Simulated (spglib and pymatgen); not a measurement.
Mn$_{4}$Ge$_{6}$Ir$_{7}$ structure problem

```cif
data_Ge12Ir14Mn8
_chemical_formula_sum 'Mn8 Ge12 Ir14'
_space_group_name_H-M_alt 'Im-3m'
_space_group_IT_number 229
_space_group_name_Hall '-I 4 2 3'
_cell_length_a 8.07687
_cell_length_b 8.07687
_cell_length_c 8.07687
_cell_angle_alpha 90.000
_cell_angle_beta 90.000
_cell_angle_gamma 90.000
loop_
_atom_site_label
_atom_site_type_symbol
_atom_site_symmetry_multiplicity
_atom_site_Wyckoff_symbol
_atom_site_fract_x
_atom_site_fract_y
_atom_site_fract_z
_atom_site_occupancy
Mn1 Mn 8 c 0.25000 0.25000 0.25000 1
Ge1 Ge 12 e 0.00000 0.00000 0.30609 1
Ir1 Ir 12 d 0.00000 0.25000 0.50000 1
Ir2 Ir 2 a 0.00000 0.00000 0.00000 1
```

Question: List the strongest reflections for Fe Kα radiation (λ = 1.93735 Å).

Answer: Simulated powder pattern, Fe Kα, λ = 1.93735 Å (kinematic, ideal powder, no thermal factors, no anomalous dispersion; the 30 strongest lines at most, above 1 %, up to 2θ = 90°):

```
2θ (°)  d (Å)  I/Imax (%)          hkl
------  -----  ----------  -----------
19.53   5.711          13        (110)
27.76   4.038          40        (200)
34.17   3.297          42        (211)
49.10   2.332         100        (222)
53.33   2.159          60        (321)
57.34   2.019          74        (400)
61.17   1.904         6.7  (411)+(330)
64.87   1.806          11        (420)
68.46   1.722          27        (332)
71.97   1.649         1.5        (422)
75.40   1.584         3.0  (510)+(431)
82.13   1.475         4.9        (521)
85.44   1.428          46        (440)
```

Coordinates from mp-20246 of the Materials Project (computed, not measured). Analysis: spglib and pymatgen, 0.01 Å.
